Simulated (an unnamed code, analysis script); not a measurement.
## Collinear and non-collinear states of ZrMnP: cost of one run

unnamed code; unnamed-code DFT on spinors from a typed pattern of moment directions; PBEsol, PAW set soft_1; PAW set soft_1. The cell holds 12 atoms.

File input.yaml:

```yaml
crystal:
  lattice:
    - [0.0, -3.63143121, 0.0]
    - [-6.4484385102, 0.0, 0.0]
    - [0.0, 0.0, -7.5877317903]
  atoms:
    - { symbol: Zr, position: [0.75, 0.96700388, 0.67611411] }
    - { symbol: Zr, position: [0.75, 0.46700388, 0.82388589] }
    - { symbol: Zr, position: [0.25, 0.53299612, 0.17611411] }
[... 3 atom lines left out ...]
    - { symbol: Mn, position: [0.25, 0.63478916, 0.55990145], spin: 1.98, spin_axis: [-0.689726, 0.723217, 0.035132] }
    - { symbol: Mn, position: [0.75, 0.86521084, 0.05990145], spin: 1.98, spin_axis: [0.068582, 0.245976, 0.966847] }
    - { symbol: P, position: [0.75, 0.23485368, 0.12774784] }
    - { symbol: P, position: [0.75, 0.73485369, 0.37225216] }
    - { symbol: P, position: [0.25, 0.76514632, 0.87225216] }
    - { symbol: P, position: [0.25, 0.26514632, 0.62774784] }
kpoints:
  mp_grid: { grid: [11, 6, 5] }
hamiltonian:
  xc: pbesol
  pseudopotentials: { kind: paw, paw: { folder: soft_1 }, xc_functional: pbe }
scf:
  occupations: { method: fermi_dirac, width: 0.05 }
  max_iter: 120
  convergence: { dr2_threshold: 1.0e-08 }
  lower_state_search: "off"
basis:
  ecutwfc: 420.0
magnetization:
  noncollinear: true
```

Launch:

```
> dft run input.yaml --threads 2 --pin off --max-ram 5632MiB --backend cpu --events-out ev --progress --plain --runs-dir out
```

For reference, a run of the same kind (12 atoms, 72 k-points, 154 bands, 3,473 plane waves and two-component spinors; 28 SCF cycles) took 15 min and 3 GiB on the same hardware.

What time and memory should one allow on 2 threads of Arm Neoverse V1, shared host?

A cutoff of 420 eV is a sphere of radius 10.5 Å⁻¹, so a cell of 178 Å³ holds about V·G³/6π² = 3,472 plane waves. Symmetry cuts the 11×6×5 mesh from 330 to 180 points. The run has 180 k-points, 154 bands, 3,473 plane waves and two-component spinors. Taking the work of a cycle as k-points × spins × bands × plane waves, that is 2.5 times the reference, or 38 min at the reference's 28 cycles. The run needed 42 SCF cycles, which makes it about 56 min. One copy of the wavefunctions takes 2.9 GiB at 16 bytes a coefficient, against 1.1 GiB in the reference; grids, projectors and work arrays come on top. Measured: about 49 min, with a peak of 4.8 GiB. The estimate holds within 25 %.

[Logs and program files are shortened in this print: banners, set-up blocks, solver, clock and traceback lines can be left out without a mark of their own.]

[Logs are printed without paths, hosts, clocks, repeated set-up lines and the standing remarks that a program may print on its own settings, such as how far it seeks lower states.]

[Hosts, paths, dates, database ids (printed as entryN), source tags and the programs' standing remarks are cut or masked in the printed files.]
